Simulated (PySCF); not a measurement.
BH₃OSe, SMILES [SeH]BO. Atoms are numbered in the order given.

```xyz
6

B     -0.5764    -1.1026     0.0000
H     -1.7576    -1.2711     0.0000
O      0.2264    -2.1852     0.0000
H      1.1677    -1.9942     0.0000
Se     0.0061     0.7578     0.0000
H      1.4539     0.4933     0.0000
```

Coordinates come from a PBE0-D3(BJ)/def2-TZVP optimisation. Other conformers were not sampled.

Level of theory: PySCF with TDA-LC-ωPBE/def2-SVPD.

Vertical excitations.  State labels are in the subgroup Cs.

Computed lowest excited states:
```
state  symmetry  energy (eV)  λ (nm)      f                                                           main pairs
-----  --------  -----------  ------  -----  -------------------------------------------------------------------
S1           A"         5.93     209  0.005                    HOMO→LUMO+4 46 %, HOMO→LUMO 34 %, HOMO→LUMO+3 9 %
S2           A'         6.63     187  0.161                                                     HOMO→LUMO+1 88 %
S3           A"         6.93     179  0.001                                                   HOMO−1→LUMO+1 91 %
S4           A"         7.13     174  0.080  HOMO→LUMO 47 %, HOMO→LUMO+2 22 %, HOMO→LUMO+7 13 %, HOMO→LUMO+4 9 %
S5           A"         7.72     161  0.001                 HOMO→LUMO+2 53 %, HOMO→LUMO+4 19 %, HOMO→LUMO+9 11 %
S6           A'         7.89     157  0.015                                 HOMO−1→LUMO 57 %, HOMO−1→LUMO+4 28 %
S7           A"         8.10     153  0.047                                                     HOMO→LUMO+3 84 %
S8           A'         8.52     146  0.025                                                     HOMO→LUMO+5 83 %
S9           A'         8.63     144  0.024                HOMO−1→LUMO+4 42 %, HOMO−1→LUMO 25 %, HOMO→LUMO+5 8 %
S10          A"         8.86     140  0.004                                 HOMO−2→LUMO+1 63 %, HOMO→LUMO+6 17 %
T1           A"         5.40     230      0                    HOMO→LUMO+4 51 %, HOMO→LUMO 28 %, HOMO→LUMO+3 8 %
T2           A'         5.48     226      0                                                     HOMO→LUMO+1 96 %
T3           A"         6.28     197      0                                                   HOMO−1→LUMO+1 85 %
T4           A"         6.84     181      0                   HOMO→LUMO 43 %, HOMO→LUMO+2 21 %, HOMO→LUMO+7 17 %
```
Triplets are in the Tamm–Dancoff approximation.
